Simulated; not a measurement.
DFT, PBE, plane waves, the program's default PAW files: CoPdO2, atoms displaced (from the phase in space group 166, mp-18919), 4 atoms, spin-polarised from a ferromagnetic start (3 μB on Co), ending non-magnetic. Basis and mesh were picked for this test and aren't claimed converged.

| Property | Result |
|---|---|
| cell | 6.18, 6.18, 6.18 Å; 26.8, 26.8, 26.8° |
| distance to the nearest atom | 1.85 to 2.02 Å |
| task | single point |
| k mesh | 8×8×8 |
| hamiltonian.xc | pbe |
| kind of files | paw |
| scf.occupations.method | fermi_dirac |
| scf.occupations.width | 0.05 eV |
| output.forces | true |
| magnetization.spin_polarized | true |
| binding of workers (--pin) | off |
| k-point pools (--kpoint-pools) | 1 |
| memory maximum (--max-ram) | 8GiB |
| accuracy | medium (default) |
| basis.precision | auto (default) |
| basis.xc_grid | 2 (default) |
| scf.mixing.algorithm | auto (default) |
| scf.mixing.preconditioner | auto (default) |
| scf.convergence.dr2_threshold | 1e-07 (default) |
| scf.lower_state_search | light (default) |
| k-points after symmetry (for each spin) | 260 |
| bands at the start | 30 |
| electrons | 47 |
| plane waves at Γ | 829 |
| cutoff (eV) | 420 |
| FFT grid | 20×20×45 |
| symmetry operations | 1 |

One run each.

All on 4 threads. Base settings, kept where nothing else is said: scf.eigensolver.kind = auto (default), scf.eigensolver.mixed_precision = false (default), scf.eigensolver.cushion = auto (default), scf.eigensolver.full_accuracy = false (default), scf.algorithm = auto (default) (scf.eigensolver.max_subspace_factor, scf.eigensolver.real_solve not set). The settings tried:
- scf.eigensolver.kind = davidson, scf.eigensolver.mixed_precision = true
- scf.eigensolver.kind = davidson
- scf.eigensolver.real_solve = false
- scf.algorithm = density_mixing
- scf.eigensolver.full_accuracy = true
- scf.algorithm = direct_min
- scf.eigensolver.kind = davidson, scf.eigensolver.cushion = true
- scf.eigensolver.mixed_precision = true
- the base settings
- scf.eigensolver.kind = davidson, scf.eigensolver.max_subspace_factor = 6
- scf.eigensolver.kind = davidson, scf.eigensolver.max_subspace_factor = 2

Problem. Which settings need the fewest applications of H to a band, which the most, and do any fail to converge?

Solution. Fewest applications of H to a band, with those close behind: scf.eigensolver.real_solve = false (458569); the base settings (458764); scf.algorithm = density_mixing (458764). Most among those that reach the base run's result: scf.algorithm = direct_min (1324758); scf.eigensolver.full_accuracy = true (1177680). All converged.

```json
[
 {"setting": "scf.eigensolver.real_solve = false", "applications of H to a band": "458569", "SCF iterations (all cycles of the run, searches included)": "16", "end": "converged"},
 {"setting": "the base settings", "applications of H to a band": "458764", "SCF iterations (all cycles of the run, searches included)": "16", "end": "converged"},
 {"setting": "scf.algorithm = density_mixing", "applications of H to a band": "458764", "SCF iterations (all cycles of the run, searches included)": "16", "end": "converged"},
 {"setting": "scf.eigensolver.kind = davidson, scf.eigensolver.max_subspace_factor = 2", "applications of H to a band": "659870", "SCF iterations (all cycles of the run, searches included)": "16", "end": "converged"},
 {"setting": "scf.eigensolver.kind = davidson", "applications of H to a band": "668461", "SCF iterations (all cycles of the run, searches included)": "17", "end": "converged"},
 {"setting": "scf.eigensolver.kind = davidson, scf.eigensolver.max_subspace_factor = 6", "applications of H to a band": "668461", "SCF iterations (all cycles of the run, searches included)": "17", "end": "converged"},
 {"setting": "scf.eigensolver.kind = davidson, scf.eigensolver.cushion = true", "applications of H to a band": "701324", "SCF iterations (all cycles of the run, searches included)": "17", "end": "converged"},
 {"setting": "scf.eigensolver.kind = davidson, scf.eigensolver.mixed_precision = true", "applications of H to a band": "833520", "SCF iterations (all cycles of the run, searches included)": "17", "end": "converged"},
 {"setting": "scf.eigensolver.mixed_precision = true", "applications of H to a band": "833520", "SCF iterations (all cycles of the run, searches included)": "17", "end": "converged"},
 {"setting": "scf.eigensolver.full_accuracy = true", "applications of H to a band": "1177680", "SCF iterations (all cycles of the run, searches included)": "16", "end": "converged"},
 {"setting": "scf.algorithm = direct_min", "applications of H to a band": "1324758", "SCF iterations (all cycles of the run, searches included)": "15", "end": "converged"}
]
```

An iteration's cost differs between solvers, so these counts don't give the time.

Keys are those of the program.
